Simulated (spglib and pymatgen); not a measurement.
## Dy2Fe17N3: one structure

A powder of Dy2Fe17N3 is trigonal.

Simulated powder pattern, Cu Kα, λ = 1.54184 Å (kinematic, ideal powder, no thermal factors, no anomalous dispersion; the 18 strongest lines at most, above 1 %, up to 2θ = 90°):

```
2θ (°)  I/Imax (%)
------  ----------
29.77           45
30.88           12
32.60           14
36.19           40
37.44           29
42.03           77
42.32          100
43.14           21
43.17           36
43.42           15
47.53           13
61.17           22
61.21           13
61.80           13
61.82           21
69.29           13
76.79           16
78.57           16
```

Q: What lattice and cell parameters give these lines?

A: Centring R, a = 8.5993 Å, b = 8.5993 Å, c = 12.5741 Å, α = 90.00°, β = 90.00°, γ = 120.00°. Lines: 29.77° (1 1 -2 3), 30.88° (1 0 -1 4), 32.60° (2 1 -3 1), 36.19° (3 0 -3 0), 37.44° (0 2 -2 4), 42.03° (2 2 -4 0), 42.32° (3 0 -3 3)+(0 3 -3 3), 43.14° (2 1 -3 4), 43.17° (0006), 43.42° (2 0 -2 5), 47.53° (2 2 -4 3), 61.17° (1 4 -5 3)+(4 1 -5 3), 61.21° (2 1 -3 7), 61.80° (3 2 -5 4), 61.82° (2 2 -4 6), 69.29° (3 3 -6 3), 76.79° (6 0 -6 0), 78.57° (3 0 -3 9)+(0 3 -3 9). The structure behind the pattern has space group R-3m, hexagonal axes (No. 166); the lines alone need not fix it.

Coordinates from mp-1190690 of the Materials Project (computed, not measured). Analysis: spglib and pymatgen, 0.01 Å.
